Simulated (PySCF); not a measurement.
Gas-phase reaction: BHCl₂ + BH₃ → 2 BCl + 4 H

Computed with PySCF (xtb for GFN2) and rigid-rotor harmonic-oscillator thermochemistry at 1 bar. † marks an energy on the PBE0/def2-TZVP geometry and frequencies; other levels use their own. CCSD(T) freezes the core. 6-31G* has spherical d functions here. Open shells (unrestricted): H (multiplicity 2); the rest are closed-shell singlets. GFN2 has no spin-polarisation term. B3LYP is the form with VWN-RPA correlation. CCSD(T) isn't extrapolated to the basis-set limit; its ΔH°(298 K) is 1326.6 kJ in def2-SVP and 1360.3 kJ in def2-TZVPP. The harmonic model lacks anharmonicity and excited electronic states, which grow with temperature; levels with a mode under 35 cm⁻¹ are left out.

| level | ΔE electronic, kJ | ΔH°(298 K), kJ | ΔS°(298 K), J/K | ΔG°(1200 K), kJ |
|---|---|---|---|---|
| B3LYP/6-31G* | 1511 | 1432 | 430 | 881 |
| BLYP/def2-TZVP† | 1446 | 1369 | 429 | 820 |
| CCSD(T)/def2-SVP† | 1404 | 1327 | 429 | 777 |
| CCSD(T)/def2-TZVPP† | 1437 | 1360 | 429 | 811 |
| GFN2-xTB | 1737 | 1667 | 424 | 1127 |
| HF/6-31G* | 1283 | 1200 | 430 | 646 |
| HF/def2-TZVP† | 1257 | 1180 | 429 | 631 |
| M06-2X/def2-TZVP† | 1472 | 1395 | 429 | 845 |
| PBE/def2-SVP | 1445 | 1371 | 428 | 823 |
| PBE0/def2-SVP† | 1471 | 1394 | 429 | 845 |
| r2SCAN/def2-TZVP† | 1484 | 1408 | 429 | 858 |
ΔH° is lowest at HF/def2-TZVP† and highest at GFN2-xTB. No reference value is set beside these.
